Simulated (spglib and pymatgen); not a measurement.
```cif
data_La4Ni36Si16
_chemical_formula_sum 'La4 Si16 Ni36'
_space_group_name_H-M_alt 'I4/mcm'
_space_group_IT_number 140
_space_group_name_Hall '-I 4 2c'
_cell_length_a 7.84556
_cell_length_b 7.84556
_cell_length_c 11.43662
_cell_angle_alpha 90.000
_cell_angle_beta 90.000
_cell_angle_gamma 90.000
loop_
_atom_site_label
_atom_site_type_symbol
_atom_site_symmetry_multiplicity
_atom_site_Wyckoff_symbol
_atom_site_fract_x
_atom_site_fract_y
_atom_site_fract_z
_atom_site_occupancy
La1 La 4 a 0.00000 0.00000 0.25000 1
Si1 Si 16 l 0.32972 0.17028 0.11729 1
Ni1 Ni 16 k 0.06880 0.20425 0.00000 1
Ni2 Ni 16 l 0.13092 0.36908 0.18482 1
Ni3 Ni 4 d 0.00000 0.50000 0.00000 1
```

Do the factor-group analysis of the Γ-point phonons.

Point group 4/mmm, 28 atoms in the primitive cell, 84 modes. Γ = 6A1g + 5A2g + 4B1g + 6B2g + 9Eg + 3A1u + 7A2u + 6B1u + 3B2u + 13Eu. Acoustic: A2u + Eu. IR active: 6A2u + 12Eu. Raman active: 6A1g + 4B1g + 6B2g + 9Eg. Silent: 5A2g + 3A1u + 6B1u + 3B2u. (Labels as in phonopy's character tables, standard setting.)

Can this crystal be polar, piezoelectric or chiral, and how many independent tensor components has it?


| Item | Result |
|---|---|
| Point group | 4/mmm |
| Centre of inversion | yes |
| Chiral (Sohncke) group | no |
| Spontaneous polarisation | forbidden |
| Dielectric tensor | 2 independent; non-zero ε11, ε22, ε33 |
| Piezoelectric tensor | all zero |
| Elastic tensor | 6 independent; non-zero C11, C12, C13, C22, C23, C33, C44, C55, C66 |

(Cartesian frame: a along x, b in the xy plane; Voigt indices.)

The structure is the DFT-relaxed one (GGA, GGA+U or r2SCAN) of Materials Project entry mp-11726. By spglib and pymatgen, symprec 0.01 Å.
